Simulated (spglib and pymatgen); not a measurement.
Nd2Tl: a form to analyse

```cif
data_Nd4Tl2
_chemical_formula_sum 'Nd4 Tl2'
_space_group_name_H-M_alt 'P63/mmc'
_space_group_IT_number 194
_space_group_name_Hall '-P 6c 2c'
_cell_length_a 5.56792
_cell_length_b 5.56792
_cell_length_c 6.91424
_cell_angle_alpha 90.000
_cell_angle_beta 90.000
_cell_angle_gamma 120.000
loop_
_atom_site_label
_atom_site_type_symbol
_atom_site_symmetry_multiplicity
_atom_site_Wyckoff_symbol
_atom_site_fract_x
_atom_site_fract_y
_atom_site_fract_z
_atom_site_occupancy
Nd1 Nd 2 a 0.00000 0.00000 0.00000 1
Nd2 Nd 2 d 0.66667 0.33333 0.25000 1
Tl1 Tl 2 c 0.33333 0.66667 0.25000 1
```

Q: Compute the powder pattern for neutron radiation (λ = 1.5401 Å).

A: Simulated powder pattern, neutron, λ = 1.5401 Å (kinematic, ideal powder, no thermal factors, coherent scattering alone; the 30 strongest lines at most, above 1 %, up to 2θ = 90°):

```csv
2θ (°),d (Å),I/Imax (%),hkl
25.74,3.457,6.7,(0002)
31.81,2.810,88,(1 0 -1 2)
32.12,2.784,100,(1 1 -2 0)
41.60,2.168,16,(1 1 -2 2)
45.83,1.978,46,(2 0 -2 2)
52.91,1.729,14,(0004)
57.06,1.612,64,(2 1 -3 2)
57.25,1.607,36,(3 0 -3 0)
63.25,1.469,63,(1 1 -2 4)
63.79,1.457,8.2,(3 0 -3 2)
67.17,1.392,29,(2 2 -4 0)
73.22,1.291,6.8,(2 2 -4 2)
76.25,1.247,43,(3 1 -4 2)
81.72,1.177,45,(3 0 -3 4)
85.14,1.138,19,(4 0 -4 2)
86.79,1.121,19,(1 0 -1 6)
```

The structure is the DFT-relaxed one (GGA, GGA+U or r2SCAN) of Materials Project entry mp-2816. (spglib and pymatgen; tolerance 0.01 Å.)
